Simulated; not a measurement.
**Relaxation of the atoms of the (111) slab of V (cut from a parent of space group no. 229; 6 atoms in the cell) at several settings**

```xyz
6
Lattice="4.2178 0.0000 0.0000 2.1089 3.6527 0.0000 0.0000 0.0000 20.3047" Properties=species:S:1:pos:R:3 pbc="T T T"
V      4.7227     2.6925     8.7872
V      2.6107     1.5181     7.9443
V      2.5777     1.5772    10.6118
V      0.5665     0.3137     9.7178
V      0.5744     0.2827    12.3712
V      4.7646     2.7476    11.4818
```

Base: PBE. Its settings: kpoints.mp_grid.grid = 5 5 1; hamiltonian.xc = pbe; hamiltonian.pseudopotentials = {kind: paw} (the program's default PAW files); scf.occupations.method = cold; scf.occupations.width = 0.0073 Ry.

Each line gives the change from the base single point and the result:

- atoms moved at random; scf.convergence.dr2_threshold: default (1e-07 eV) → 0.001 eV; relax: default → atoms; relax.f_tol: default → 0.03 eV/Å: pressure averaged over the cell with its vacuum -0.28 GPa; largest force (vector length) 0.011 eV/Å; relaxation steps 6; free energy against the base single point -121.4 meV/atom.
- relax: default → atoms: pressure averaged over the cell with its vacuum -0.28 GPa; largest force (vector length) 0.002 eV/Å; relaxation steps 6; free energy against the base single point -121.4 meV/atom.
- atoms moved at random; relax: default → atoms; relax.f_tol: default → 0.03 eV/Å: pressure averaged over the cell with its vacuum -0.28 GPa; largest force (vector length) 0.011 eV/Å; relaxation steps 8; free energy against the base single point -121.4 meV/atom.

The starting cell comes from a database of computed structures (which also holds hypothetical and non-ambient phases and stackings), without a prior relaxation at this level. The slab is cut from that crystal, and its faces are unrelaxed. Its atoms were displaced at random. Spin polarisation is off. In the base run, forces exceed 1 eV/Å.

Keys are those of the program.
